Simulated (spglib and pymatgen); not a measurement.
Space group R-3c, hexagonal axes (No. 167); a = b = 9.917 Å, c = 11.560 Å, α = β = 90.00°, γ = 120.00°

| atom | site | symmetry | x | y | z |
|---|---|---|---|---|---|
| Sr | 18e | .2 | 0.3691 | 0.3691 | 0.7500 |
| Sm | 6a | 32 | 0.0000 | 0.0000 | 0.2500 |
| Rh | 6b | -3. | 0.0000 | 0.0000 | 0.0000 |
| O | 36f | 1 | 0.1817 | 0.0235 | 0.1099 |

Task: With the formal charges Sr +2, Sm +3, Rh +3, O -2, give the electrostatic site potentials and the Ewald energy per formula unit.

Result: Ewald energy -276.22 eV per Sr3SmRhO6 (-26652 kJ/mol). Potentials: Sr (18e) -20.17 V, Sm (6a) -27.78 V, Rh (6b) -32.04 V, O (36f) 21.00 V (zero of potential: the cell average). This is the point-charge term alone, without repulsion, polarisation or covalency.

Structure: Materials Project mp-17829, relaxed with DFT. Worked out with spglib and pymatgen to 0.01 Å.
